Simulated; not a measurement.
# How a calculation on the (001) slab of Li2Se (cut from a parent of space group no. 225; 6 atoms in the cell) responds to its settings

```
CELL_PARAMETERS angstrom
      4.27358     0.00000     0.00000
     -4.27358     4.27358     0.00000
      0.00000     0.00000    18.46410
ATOMIC_POSITIONS crystal
  Li 0.50000 0.50000 0.54030
  Li 0.50000 0.00000 0.54030
  Li 0.50000 0.00000 0.37911
  Li 0.50000 0.50000 0.37911
  Se 0.00000 0.00000 0.62089
  Se 0.00000 0.50000 0.45971
```

Base run A: PBEsol, default PAW files made with PBE, self-consistent single point.

Its settings: kpoints.mp_grid.grid = 11 11 1; hamiltonian.xc = pbesol; hamiltonian.pseudopotentials = {kind: paw} (the program's default PAW files); scf.occupations.method = gaussian; scf.occupations.width = 0.272 eV; efield.axis = 3; efield.dipole_correction = true.

The starting cell comes from a database of computed structures (which also holds hypothetical and non-ambient phases and stackings), without a prior relaxation at this level. The slab is cut from that crystal, and its faces are unrelaxed. Its lattice was rescaled in the plane by a random factor within 2.5 % of one. Spin polarisation is off, though cut faces can carry moments; the slab shows no gap. In the base run, forces exceed 1 eV/Å.

ΔF is the free energy per atom less that of run A. 

| run | scf.mixing.algorithm, scf.mixing.beta | ΔF (meV/atom) | largest force (eV/Å) | iterations |
|---|---|---|---|---|
| A | default (the program chose MSR1), default | 0.00 | 1.277 | 9 |
| B | anderson, 0.02 | 0.00 | 1.276 | 19 |
| C | anderson, 0.05 | 0.00 | 1.277 | 18 |
| D | anderson, 0.1 | 0.00 | 1.277 | 15 |
| E | anderson, 0.2 | 0.00 | 1.277 | 14 |
| F | anderson, 0.3 | 0.00 | 1.277 | 13 |
| G | anderson, 0.5 | 0.00 | 1.277 | 10 |
| H | anderson, 0.7 | 0.00 | 1.277 | 9 |
| I | anderson, 0.9 | 0.00 | 1.277 | 9 |
| J | anderson, 1 | 0.00 | 1.277 | 9 |

Runs B, C, D, E, F, G, H, I, J gave the same state as A (within 1 meV/atom). The fewest iterations to that state were 9 (A, H, I, J); the most were 19.

Keys are those of the program.
